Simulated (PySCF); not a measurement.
Gas-phase reaction: SiCl₃NH₂ + NH + Si₂H₅ = 2 SiH₂ClNH₂ + SiCl

Energies from PySCF, thermal terms from the rigid-rotor harmonic-oscillator model, ideal gas at 1 bar. † marks an energy on the PBE0/def2-TZVP geometry and frequencies. CCSD(T) freezes the core. Open shells (unrestricted): NH (multiplicity 3), Si₂H₅ (multiplicity 2), SiCl (multiplicity 2, electronic degeneracy 4); the rest are closed-shell singlets. Spin-orbit splitting is ignored; it lowers the true energy and changes the entropy of SiCl. B3LYP is the form with VWN-RPA correlation. SiCl₃NH₂, Si₂H₅, SiH₂ClNH₂: computed as isolated molecules; such fragments, hydroxides, amides, oligomers or adducts are transient or little studied in the gas. CCSD(T) isn't extrapolated to the basis-set limit; its ΔH°(298 K) is -274.9 kJ in def2-SVP and -302.1 kJ in def2-TZVPP. The harmonic model lacks anharmonicity and excited electronic states, which grow with temperature; levels with a mode under 35 cm⁻¹ are left out. Internal rotation in SiCl₃NH₂, Si₂H₅, SiH₂ClNH₂ is treated as a harmonic vibration of one conformer, which makes the entropy rough.

ΔH° and ΔS° at 298 K: B3LYP/def2-TZVP† -325 kJ, -6 J/K; CCSD(T)/def2-SVP† -275 kJ, -6 J/K; HF/def2-TZVP† -173 kJ, -6 J/K.

**Question.** With the heat capacities included, give log10 K (1 bar) at 500, 1000, 1400, 1600, 2000 K from B3LYP/def2-TZVP†, CCSD(T)/def2-SVP†, HF/def2-TZVP†.

**Answer.** 
| T (K) | B3LYP/def2-TZVP† | CCSD(T)/def2-SVP† | HF/def2-TZVP† |
|---|---|---|---|
| 500 | 33.5 | 28.3 | 17.6 |
| 1000 | 16.2 | 13.5 | 8.2 |
| 1400 | 11.1 | 9.3 | 5.5 |
| 1600 | 9.6 | 7.9 | 4.6 |
| 2000 | 7.3 | 6.0 | 3.4 |
